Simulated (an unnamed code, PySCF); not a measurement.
This singlet lies 1.95 eV below the relaxed triplet at the level frozen-core CCSD(T)/cc-pVTZ // B3LYP-D3(BJ)/def2-TZVP (unnamed code).

B3LYP has the VWN-RPA correlation part, as in Gaussian. 

The numbers are results of PySCF with B3LYP-D3(BJ)/def2-TZVP, not measurements.

```python
import json, numpy as np
from pyscf import gto, dft
from fastk import lowrank_exchange
atoms = """
C     -1.233011     0.113526    -0.207122
Ge     0.294843    -1.102963    -0.722231
N      1.564248    -0.194815     0.238309
H     -2.153753    -0.162301    -0.721529
H     -0.993868     1.152141    -0.450428
H     -1.407451     0.048808     0.870738
H      1.400207     0.633306     0.793788
H      2.528786    -0.487702     0.264931
"""
def scf(charge, spin, dm0=None):
    mol = gto.M(atom=atoms, basis='def2-tzvp', ecp={}, charge=charge, spin=spin, verbose=4, max_memory=1680)
    mf = dft.KS(mol, xc='b3lyp').density_fit(auxbasis="def2-universal-jkfit")
    mf.disp = 'd3bj'
    mf.grids.level = 3
    mf.conv_tol = 1e-8
    mf.max_cycle = 60
    mf.kernel(dm0)
    if not mf.converged:
        mf = mf.newton().run(mf.mo_coeff, mf.mo_occ).undo_soscf()
    return mf
mf = scf(0, 0)
lowrank_exchange(mf)  # same exchange matrices as the stock routine, built faster for response steps
e, occ = np.ravel(mf.mo_energy), np.ravel(mf.mo_occ)
ev = 27.211386245988
occupied, empty = np.sort(e[occ > 0]) * ev, np.sort(e[occ == 0]) * ev
print("highest occupied levels (eV):", np.round(occupied[-6:], 3))
print("lowest empty levels (eV):", np.round(empty[:6], 3))
res = dict(converged=bool(mf.converged), energy=mf.e_tot, dispersion=float(mf.get_dispersion()) if mf.do_disp() else 0.0, nlc=bool(mf.do_nlc()), nao=mf.mol.nao, cycles=mf.cycles,
           occupied=occupied[-8:].tolist(), empty=empty[:8].tolist(), dipole=mf.dip_moment().tolist(), s2=float(mf.spin_square()[0]),
           mulliken=mf.mulliken_pop(verbose=3)[1].tolist(), meta_lowdin=mf.mulliken_meta(verbose=3)[1].tolist())
mf.grids = dft.gen_grid.Grids(mf.mol).set(level=1).build()  # coarser grid for the response steps
res["stable_to_uks"] = bool(mf.stability(internal=False, external=True, return_status=True)[3])
json.dump(res, open("result.json", "w"))
```

Output (fastk is a local helper that only speeds up exchange builds; the second block of atomic charges is the meta-Löwdin one):

```
nuclear repulsion = 179.101123753796
number of shells = 58
number of NR pGTOs = 232
number of NR cGTOs = 140
basis = def2-tzvp
ecp = {}

******** <class 'pyscf.df.df_jk.DFRKS'> ********
method = DFRKS
initial guess = minao
damping factor = 0
level_shift factor = 0
DIIS = <class 'pyscf.scf.diis.CDIIS'>
diis_start_cycle = 1
diis_space = 8
diis_damp = 0
SCF conv_tol = 1e-08
SCF conv_tol_grad = None
SCF max_cycles = 60
direct_scf = False
XC library pyscf.dft.libxc version 7.1.2
    S. Lehtola, C. Steigemann, M. J. T. Oliveira, and M. A. L. Marques,  SoftwareX 7, 1–5 (2018)
XC functionals = b3lyp
    P. J. Stephens, F. J. Devlin, C. F. Chabalowski, and M. J. Frisch,  J. Phys. Chem. 98, 11623 (1994)
radial grids:
    Treutler-Ahlrichs [JCP 102, 346 (1995); DOI:10.1063/1.469408] (M4) radial grids

becke partition: Becke, JCP 88, 2547 (1988); DOI:10.1063/1.454033
grids dens level: 3
symmetrized grids: False
small_rho_cutoff = 0
Initial guess from minao.
tot grids = 97704
******** <class 'pyscf.df.df.DF'> ********
auxbasis = def2-universal-jkfit
Calc dispersion correction with DFTD3.
Parameters: xc=b3lyp, version=d3bj, atm=False
init E= -2172.2912228403
  HOMO = -0.242682281729451  LUMO = -0.091752698718885  gap/eV = 4.10700
cycle= 1 E= -2172.86779355254  delta_E= -0.577  |g|= 0.87  |ddm|= 2.06
  HOMO = -0.182867029622952  LUMO = -0.0433413690222295  gap/eV = 3.79669
cycle= 2 E= -2172.59799791966  delta_E= 0.27  |g|= 1.41  |ddm|= 1.28
  HOMO = -0.209061152235957  LUMO = -0.0536152824176526  gap/eV = 4.22990
cycle= 3 E= -2172.95991116261  delta_E= -0.362  |g|= 0.269  |ddm|= 0.928
  HOMO = -0.221306531732978  LUMO = -0.0563342080944835  gap/eV = 4.48913
cycle= 4 E= -2172.97687944041  delta_E= -0.017  |g|= 0.0481  |ddm|= 0.191
  HOMO = -0.224741179364443  LUMO = -0.0600258641569482  gap/eV = 4.48213
cycle= 5 E= -2172.97732694497  delta_E= -0.000448  |g|= 0.0195  |ddm|= 0.058
  HOMO = -0.223973569553241  LUMO = -0.0584069548278272  gap/eV = 4.50530
cycle= 6 E= -2172.97743577512  delta_E= -0.000109  |g|= 0.00412  |ddm|= 0.0188
  HOMO = -0.223409851261966  LUMO = -0.0580739439552467  gap/eV = 4.49902
cycle= 7 E= -2172.97743977238  delta_E= -4e-06  |g|= 0.00101  |ddm|= 0.00404
  HOMO = -0.22353626785727  LUMO = -0.0581882627032435  gap/eV = 4.49935
cycle= 8 E= -2172.97743997601  delta_E= -2.04e-07  |g|= 0.000147  |ddm|= 0.000959
  HOMO = -0.223535720658798  LUMO = -0.0581828388251751  gap/eV = 4.49948
cycle= 9 E= -2172.97743998179  delta_E= -5.78e-09  |g|= 3.91e-05  |ddm|= 0.000236
  HOMO = -0.223540448236317  LUMO = -0.0581862260548505  gap/eV = 4.49952
Extra cycle  E= -2172.97743998097  delta_E= 8.23e-10  |g|= 7.26e-05  |ddm|= 8.36e-05
converged SCF energy = -2172.97743998097
highest occupied levels (eV): [-13.329 -10.779 -10.739  -9.01   -7.501  -6.083]
lowest empty levels (eV): [-1.583  0.544  1.04   2.511  2.593  3.073]
Calc dispersion correction with DFTD3.
Parameters: xc=b3lyp, version=d3bj, atm=False
Dipole moment(X, Y, Z, Debye):  0.62594,  0.80650,  0.74087
 ** Mulliken atomic charges  **
charge of    0C =     -0.52824
charge of    1Ge =      0.32156
charge of    2N =     -0.59578
charge of    3H =      0.12027
charge of    4H =      0.11771
charge of    5H =      0.11967
charge of    6H =      0.22331
charge of    7H =      0.22151
 ** Mulliken atomic charges  **
charge of    0C =     -0.55824
charge of    1Ge =      0.38932
charge of    2N =     -0.62273
charge of    3H =      0.11417
charge of    4H =      0.11296
charge of    5H =      0.11488
charge of    6H =      0.21973
charge of    7H =      0.22991
tot grids = 30080
rhf_real2complex: lowest eigs of H = [0.11297799 0.17228081 0.20326274]
<class 'pyscf.df.df_jk.DFRKS'> wavefunction is stable in the real -> complex stability analysis
rhf_external: lowest eigs of H = [0.07125232 0.11910415 0.16279884]
<class 'pyscf.df.df_jk.DFRKS'> wavefunction is stable in the RHF/RKS -> UHF/UKS stability analysis
```

Cost: very roughly 40 core-seconds.
